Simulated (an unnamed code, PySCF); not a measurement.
Bond stretch in GaH, singlet.

Methods: RCCSD(T) = CCSD(T) on RHF/def2-TZVP, cores with 3d frozen run with the unnamed code; RKS-B3LYP/6-31G* = restricted B3LYP/6-31G*, spherical d run with PySCF; CASSCF(4,5)/def2-TZVP (unnamed code); UKS-B3LYP/LANL2DZ = unrestricted B3LYP/LANL2DZ, with its core potentials past Ne (PySCF).

Energies are in kJ/mol, each relative to the lowest point of its own curve near equilibrium.

| R / Å | RCCSD(T) | RKS-B3LYP/6-31G* | CASSCF(4,5) | UKS-B3LYP/LANL2DZ |
|---|---|---|---|---|
| 1.25 | 169.4 | 171.5 | 174.3 | 163.6 |
| 1.33 | 98.7 | 101.5 | 103.0 | 97.4 |
| 1.43 | 43.4 | 46.3 | 46.8 | 44.7 |
| 1.52 | 15.7 | 18.1 | 18.2 | 17.5 |
| 1.59 | 4.6 | 6.1 | 6.1 | 5.9 |
| 1.62 | 2.0 | 3.1 | 3.0 | 2.9 |
| 1.68 | 0.0 | 0.0 | 0.0 | 0.0 |
| 1.74 | 1.4 | 0.3 | 0.3 | 0.4 |
| 1.80 | 5.5 | 3.2 | 3.2 | 3.4 |
| 1.82 | 7.4 | 4.7 | 4.7 | 4.9 |
| 1.93 | 20.9 | 16.1 | 15.8 | 16.5 |
| 2.06 | 41.6 | 34.9 | 33.7 | 35.6 |
| 2.30 | 85.2 | 76.7 | 72.3 | 78.7 |
| 2.54 | 128.3 | 120.7 | 111.3 | 124.6 |
| 2.73 | 159.0 | 154.3 | 139.8 | 160.0 |
| 2.98 | 193.2 | 195.0 | 172.6 | 200.1 |
| 3.40 | — | 252.9 | 214.1 | 240.7 |
| 3.70 | — | 286.4 | 233.3 | 257.3 |
| 4.12 | — | 323.7 | 248.5 | 271.4 |
| 4.55 | — | 352.4 | — | 279.3 |
| 4.94 | — | 371.8 | — | 283.0 |
| 5.93 | — | 401.1 | — | 285.5 |
| 6.71 | — | 412.2 | — | 285.8 |

At the longest distance, 6.71 Å, RKS-B3LYP/6-31G* lies highest above its minimum (412.2 kJ/mol) and UKS-B3LYP/LANL2DZ lowest (285.8 kJ/mol).

A dash means that the run gave no value there, or that the column was ended at a point which the program doubted or which failed a test of continuity chosen for this set; such a test can also cut sound points.

The T1 diagnostic of CCSD on the restricted reference of RCCSD(T) exceeds 0.045 at 2.73 to 6.71 Å. The restricted form behind RKS-B3LYP/6-31G* keeps the bonding electrons paired and can't separate into open-shell fragments. The unrestricted determinant behind UKS-B3LYP/LANL2DZ is spin-contaminated at 2.98 to 6.71 Å (<S²> up to 1.0, against 0.00 for a pure singlet).
